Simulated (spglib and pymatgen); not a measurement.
**YIn structure problem**

A powder of YIn is tetragonal.

Simulated powder pattern, Cu Kα1, λ = 1.54056 Å (kinematic, ideal powder, no thermal factors, no anomalous dispersion; the 18 strongest lines at most, above 1 %, up to 2θ = 90°):

| 2θ (°) | I/Imax (%) |
|---|---|
| 21.16 | 1.3 |
| 25.12 | 1.7 |
| 33.07 | 100 |
| 35.82 | 40 |
| 43.09 | 12 |
| 51.56 | 14 |
| 57.24 | 20 |
| 62.63 | 30 |
| 69.39 | 11 |
| 72.63 | 9.7 |
| 75.91 | 4.3 |
| 85.33 | 6.5 |
| 86.88 | 6.2 |

Task: What lattice and cell parameters give these lines?

Result: Centring P, a = b = 3.5424 Å, c = 4.1950 Å, α = β = γ = 90.00°. Lines: 21.16° (001), 25.12° (100), 33.07° (101), 35.82° (110), 43.09° (002), 51.56° (200), 57.24° (112), 62.63° (211), 69.39° (202), 72.63° (103), 75.91° (220), 85.33° (301), 86.88° (310). The structure behind the pattern has space group P4/mmm (No. 123); the lines alone need not fix it.

Coordinates from mp-1215997 of the Materials Project (computed, not measured). Analysis: spglib and pymatgen, 0.01 Å.
